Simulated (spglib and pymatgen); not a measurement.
Space group C2/m (No. 12); a = 12.986 Å, b = 5.705 Å, c = 7.231 Å, α = 90.00°, β = 118.37°, γ = 90.00°

```tsv
atom	site	symmetry	x	y	z
K	4i	m	0.0294	0.5000	0.2569
K	4i	m	0.1670	0.0000	0.7684
Fe	4i	m	0.1863	0.0000	0.2749
F	4f	-1	0.2500	0.2500	0.5000
F	4i	m	0.0553	0.0000	0.3276
F	4i	m	0.3430	0.0000	0.3061
F	8j	1	0.1352	0.2421	0.0722
```

Problem. List all atoms of the conventional cell.

Solution. 32 atoms, in fractional coordinates:

```tsv
atom	x	y	z
K	0.0294	0.5000	0.2569
K	0.4706	0.0000	0.7431
K	0.5294	0.0000	0.2569
K	0.9706	0.5000	0.7431
K	0.1670	0.0000	0.7684
K	0.3330	0.5000	0.2316
K	0.6670	0.5000	0.7684
K	0.8330	0.0000	0.2316
Fe	0.1863	0.0000	0.2749
Fe	0.3137	0.5000	0.7251
Fe	0.6863	0.5000	0.2749
Fe	0.8137	0.0000	0.7251
F	0.2500	0.2500	0.5000
F	0.2500	0.7500	0.5000
F	0.7500	0.2500	0.5000
F	0.7500	0.7500	0.5000
F	0.0553	0.0000	0.3276
F	0.4447	0.5000	0.6724
F	0.5553	0.5000	0.3276
F	0.9447	0.0000	0.6724
F	0.1570	0.5000	0.6939
F	0.3430	0.0000	0.3061
F	0.6570	0.0000	0.6939
F	0.8430	0.5000	0.3061
F	0.1352	0.2421	0.0722
F	0.1352	0.7579	0.0722
F	0.3648	0.2579	0.9278
F	0.3648	0.7421	0.9278
F	0.6352	0.2579	0.0722
F	0.6352	0.7421	0.0722
F	0.8648	0.2421	0.9278
F	0.8648	0.7579	0.9278
```

Coordinates from mp-1205367 of the Materials Project (computed, not measured). Analysis: spglib and pymatgen, 0.01 Å.
